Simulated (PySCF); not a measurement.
C₂H₃AuN, SMILES C[N+]#[C-]->[Au+], charge +1, multiplicity 1.

Geometry: r2SCAN-D4/def2-SVP. The multiplicity is an assumed one; other spin states were not compared. The isomer is the one that the SMILES or the coordinates give; other isomers of the formula were not compared. The def2 effective core potentials stand for the cores of Au; spin–orbit coupling is left out.

The numbers are results of PBE/def2-TZVPD (PySCF), not measurements.

* **total energy**: -268.14494 hartree
* **point group**: C3v
* **highest occupied level**: -12.67 eV
* **lowest empty level**: -9.19 eV
* **orbital gap**: 3.48 eV
* **dipole moment about the centre of nuclear charge**: 4.87 D
* **mean static polarisability**: 54.2 bohr³ (8.02 Å³)
* **polarisability, principal values**: 38.8, 38.8, 84.8 bohr³
